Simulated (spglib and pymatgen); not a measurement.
Given:

```
CELL_PARAMETERS angstrom
      4.99480     0.00000     0.00000
     -2.49740     4.32562     0.00000
      0.00000     0.00000    12.78416
ATOMIC_POSITIONS crystal
  Er 0.00000 0.00000 0.00000
  Er 0.00000 0.00000 0.50000
  Er 0.00000 0.00000 0.73920
  Er 0.00000 0.00000 0.26080
  Co 0.33333 0.66667 0.00000
  Co 0.66667 0.33333 0.00000
  Co 0.50000 0.00000 0.84520
  Co 0.50000 0.00000 0.15480
  Co 0.50000 0.50000 0.84520
  Co 0.50000 0.50000 0.15480
  Co 0.00000 0.50000 0.84520
  Co 0.00000 0.50000 0.15480
  Co 0.50000 0.00000 0.61550
  Co 0.50000 0.00000 0.38450
  Co 0.50000 0.50000 0.61550
  Co 0.50000 0.50000 0.38450
  Co 0.00000 0.50000 0.61550
  Co 0.00000 0.50000 0.38450
  B  0.33333 0.66667 0.50000
  B  0.66667 0.33333 0.50000
  B  0.33333 0.66667 0.73160
  B  0.66667 0.33333 0.26840
  B  0.66667 0.33333 0.73160
  B  0.33333 0.66667 0.26840
```

### Question
Determine the space group and list the independent atoms.

### Answer
Hexagonal, point group 6/mmm, Pearson symbol hP24; the primitive cell holds 24 atoms. Sites, in one of the equivalent choices of origin:

Space group P6/mmm (No. 191); a = 4.9948 Å, b = 4.9948 Å, c = 12.7842 Å, α = 90.00°, β = 90.00°, γ = 120.00°

```json
[
 {"atom": "Er", "site": "1a", "symmetry": "6/mmm", "x": "0.0000", "y": "0.0000", "z": "0.0000"},
 {"atom": "Er", "site": "1b", "symmetry": "6/mmm", "x": "0.0000", "y": "0.0000", "z": "0.5000"},
 {"atom": "Er", "site": "2e", "symmetry": "6mm", "x": "0.0000", "y": "0.0000", "z": "0.2608"},
 {"atom": "Co", "site": "2c", "symmetry": "-6m2", "x": "0.3333", "y": "0.6667", "z": "0.0000"},
 {"atom": "Co", "site": "6i", "symmetry": "2mm", "x": "0.5000", "y": "0.5000", "z": "0.1548"},
 {"atom": "Co", "site": "6i", "symmetry": "2mm", "x": "0.5000", "y": "0.5000", "z": "0.3845"},
 {"atom": "B", "site": "2d", "symmetry": "-6m2", "x": "0.3333", "y": "0.6667", "z": "0.5000"},
 {"atom": "B", "site": "4h", "symmetry": "3m.", "x": "0.3333", "y": "0.6667", "z": "0.2684"}
]
```

Structure: Materials Project mp-1190704, relaxed with DFT. (spglib and pymatgen; tolerance 0.01 Å.)
